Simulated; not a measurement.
ZnSe: monoclinic, a = 6.5942 Å, b = 3.8998 Å, c = 6.6722 Å, α = 90.00°, β = 111.24°, γ = 90.00°.

Give the spacings of the planes (2 0 -1) and (1 -1 0) and the angle between them.

d(2 0 -1) = 3.265 Å, d(1 -1 0) = 3.293 Å, angle between normals 62.1°; both lie in the zone [-1 -1 -2].

Give the spacings of the planes (123) and (-1 -1 2) and the angle between them.

d(123) = 1.314 Å, d(-1 -1 2) = 2.518 Å, angle between normals 92.3°; both lie in the zone [7 -5 1].

Compute d for (-1 0 2) and (-2 1 3) and their interplanar angle.

d(-1 0 2) = 3.297 Å, d(-2 1 3) = 1.855 Å, angle between normals 29.9°; both lie in the zone [-2 -1 -1].

Relaxed structure: PBE, not spin-polarised, no dispersion term. The cell is a decorated prototype, which may or may not be a known phase. By spglib and pymatgen, symprec 0.01 Å.
